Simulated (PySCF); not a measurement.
Ge₂H₅, SMILES [GeH2][GeH3], multiplicity 2.

Coordinates come from a TPSSh-D3(BJ)/def2-TZVP optimisation. The isomer is the one that the SMILES or the coordinates give; other isomers of the formula were not compared.

Level of theory: TDA-LC-ωPBE/def2-SVPD run with PySCF 2.14.0.

Vertical excitations. Gas-phase values at a fixed geometry.

| state | energy (eV) | λ (nm) | f | main pairs |
|---|---|---|---|---|
| root 1 | 4.10 | 302 | 0.015 | β HOMO→LUMO 96 % |
| root 2 | 5.15 | 241 | 0.004 | β HOMO−1→LUMO 69 %, β HOMO−3→LUMO 22 % |
| root 3 | 5.27 | 235 | 0.040 | α HOMO→LUMO 53 %, α HOMO→LUMO+1 33 % |
| root 4 | 5.52 | 225 | 0.010 | α HOMO→LUMO+2 80 % |
| root 5 | 5.62 | 220 | 0.047 | α HOMO→LUMO+1 44 %, α HOMO→LUMO 22 %, α HOMO→LUMO+3 10 %, α HOMO→LUMO+5 10 % |
| root 6 | 6.41 | 194 | 0.128 | α HOMO→LUMO+3 43 %, α HOMO→LUMO+5 27 %, α HOMO→LUMO+1 17 % |
| root 7 | 6.70 | 185 | 0.033 | α HOMO→LUMO+4 67 %, β HOMO→LUMO+3 9 % |
| root 8 | 6.76 | 183 | 0.017 | α HOMO→LUMO+5 45 %, α HOMO→LUMO+3 30 %, β HOMO−2→LUMO 10 % |
| root 9 | 6.95 | 178 | 0.000 | α HOMO−1→LUMO 24 %, α HOMO−1→LUMO+1 7 %, β HOMO→LUMO+1 28 %, β HOMO→LUMO+2 10 %, β HOMO→LUMO+8 6 % |
| root 10 | 7.00 | 177 | 0.020 | α HOMO→LUMO+3 6 %, α HOMO→LUMO+5 5 %, β HOMO−2→LUMO 72 % |
Unrestricted roots are not spin-pure.
